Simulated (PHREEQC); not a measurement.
Predominance of As at 25 °C: total As 6e-07 mol/kgw, Cl 0.0042, F 0.0001, in an inert sodium salt; pH is set by adding NaOH or an inert acid, and the ionic strength runs from 0.023 to 0.16 mol/kgw over the map. No CO2 enters from the air. The second axis is pe, inside the stability field of water, with full redox equilibrium. The run lets Arsenolite, As_native precipitate or redissolve, and no other solid.  Each point names the form that holds most of the As.

All values are PHREEQC results (ion-association model, wateq4f.dat), not measurements.

Problem. Which form predominates at each of these points? (1) pH 5, pe 12.5 (Eh 0.74 V); (2) pH 13, pe -5.5 (Eh -0.33 V); (3) pH 13, pe 5 (Eh 0.30 V); (4) pH 1, pe 14 (Eh 0.83 V).

Solution. (1) H2AsO4-; (2) AsO4-3; (3) AsO4-3; (4) H3AsO4 (aq).

Phases and species missing from the database can't appear, and slow reactions may keep a real system off this map.  Bromine and chlorine redox is not in the database.
